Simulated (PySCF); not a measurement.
Gas-phase reaction: 2 GeI2 + 4 H → GeI4 + GeH4

Computed with PySCF (xtb for GFN2) and rigid-rotor harmonic-oscillator thermochemistry at 1 bar. † marks an energy on the PBE0/def2-TZVP geometry and frequencies; other levels use their own. CCSD(T) freezes the core. Open shells (unrestricted): H (multiplicity 2); the rest are closed-shell singlets. GFN2 has no spin-polarisation term. B3LYP is the form with VWN-RPA correlation. I: scalar-relativistic def2 core potential, no spin-orbit coupling. Ge: all electrons, no relativistic terms. CCSD(T) isn't extrapolated to the basis-set limit. The harmonic model lacks anharmonicity and excited electronic states, which grow with temperature; levels with a mode under 35 cm⁻¹ are left out. Soft modes under 120 cm⁻¹ make the harmonic entropy rough for GeI2, GeI4.

ΔH° and ΔS° at 298 K: B3LYP/def2-TZVP† -917 kJ, -480 J/K; CCSD(T)/def2-SVP† -946 kJ, -480 J/K; GFN2-xTB -907 kJ, -474 J/K.

Task: With the heat capacities included, give log10 K (1 bar) at 500, 600, 1400, 2000, 2500 K from B3LYP/def2-TZVP†, CCSD(T)/def2-SVP†, GFN2-xTB.

Result: 
```csv
T (K),B3LYP/def2-TZVP†,CCSD(T)/def2-SVP†,GFN2-xTB
500,70.5,73.5,69.8
600,54.4,56.9,53.9
1400,8.0,9.1,8.0
2000,-2.4,-1.6,-2.3
2500,-7.2,-6.6,-7.1
```
